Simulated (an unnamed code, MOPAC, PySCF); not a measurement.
Stepwise substitution at one centre (Ge Br-OCH3). Isolated molecules, 0 K electronic values unless said otherwise. One relaxed conformer stands for each flexible species; it need not be the lowest. Strings in code marks are SMILES.

Quantity: redistribution energy (mixed species minus the weighted end members), in kJ/mol. Semi-empirical values (MOPAC) are differences of heats of formation.

Level 1: frozen-core MP2/cc-pVDZ // PBE0-D3(BJ)/def2-SVP (unnamed code)
Level 2: PBE/6-31G* // PBE0-D3(BJ)/def2-SVP (PySCF)
Level 3: HF/STO-3G // PBE0-D3(BJ)/def2-SVP (PySCF)
Level 4: AM1 // PBE0-D3(BJ)/def2-SVP (MOPAC)

```
species                                                                                                    level 1  level 2  level 3  level 4
---------------------------------------------------------------------------------------------------------  -------  -------  -------  -------
1 of 4 Br replaced by OCH3: `C[O][Ge]([Br])([Br])[Br]` (C–O–Ge–Br torsion 60°)                               -6.77    -8.89    -6.92     8.97
3 of 4 Br replaced by OCH3: `C[O][Ge]([Br])([O]C)[O]C`                                                       -9.74   -12.62   -11.60    14.75
2 of 4 Br replaced by OCH3: `[O](C)[Ge]([Br])([O]C)[Br]` (C–O–Ge–Br torsion -179°, Br–Ge–O–C torsion 63°)    -9.76   -12.79   -11.03     7.83
```
